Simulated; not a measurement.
DFT, PBE, plane waves, the program's default PAW files, spin-polarised: TbSiNi, atoms displaced (from the phase in space group 62, mp-1208359) (Si4Ni4Tb4), 12 atoms, spin-polarised from a ferromagnetic start (2 μB on Ni, 6 μB on Tb). Basis and mesh were picked for this test and aren't claimed converged.

| Property | Value |
|---|---|
| cell | 6.90, 4.15, 7.12 Å; 90, 90, 90° |
| distance to the nearest atom | 2.36 to 2.86 Å |
| task | md |
| k mesh | 2×4×2 |
| hamiltonian.xc | pbe |
| kind of files | paw |
| scf.occupations.method | fermi_dirac |
| scf.occupations.width | 0.05 eV |
| output.forces | true |
| magnetization.spin_polarized | true |
| md.timestep | 1 fs |
| md.n_steps | 12 |
| md.ensemble | nve |
| md.temperature | 1000 K |
| md.initial_velocities | maxwell_boltzmann |
| md.seed | 7 |
| binding of workers (--pin) | off |
| k-point pools (--kpoint-pools) | 1 |
| memory maximum (--max-ram) | 8GiB |
| accuracy | medium (default) |
| basis.precision | auto (default) |
| basis.xc_grid | 2 (default) |
| scf.eigensolver.kind | auto (default) |
| scf.mixing.algorithm | auto (default) |
| scf.mixing.preconditioner | auto (default) |
| scf.convergence.dr2_threshold | 1.2e-08 (default) |
| scf.lower_state_search | light (default) |
| k-points after symmetry (for each spin) | 12 |
| bands at the start | 118 |
| electrons | 164 |
| plane waves at Γ | 3957 |
| cutoff (eV) | 420 |
| FFT grid | 48×30×48 |
| symmetry operations | 1 |

One run each.

All on 4 threads. The settings tried:
- md.density_extrapolation = not set
- md.density_extrapolation = second_order
- md.density_extrapolation = none
- md.density_extrapolation = transplant

Predict which of these converge in the fewest SCF iterations (all cycles of the run, searches included).

Fewest SCF iterations (all cycles of the run, searches included): md.density_extrapolation = second_order (119). Most among those that reach the base run's result: md.density_extrapolation = none (321). All converged.

```json
[
 {"setting": "md.density_extrapolation = second_order", "SCF iterations (all cycles of the run, searches included)": "119", "applications of H to a band": "706415", "end": "converged"},
 {"setting": "md.density_extrapolation = not set", "SCF iterations (all cycles of the run, searches included)": "189", "applications of H to a band": "988422", "end": "converged"},
 {"setting": "md.density_extrapolation = transplant", "SCF iterations (all cycles of the run, searches included)": "230", "applications of H to a band": "1200072", "end": "converged"},
 {"setting": "md.density_extrapolation = none", "SCF iterations (all cycles of the run, searches included)": "321", "applications of H to a band": "1586567", "end": "converged"}
]
```

9 planned settings were not run, for want of time.

Keys are those of the program.
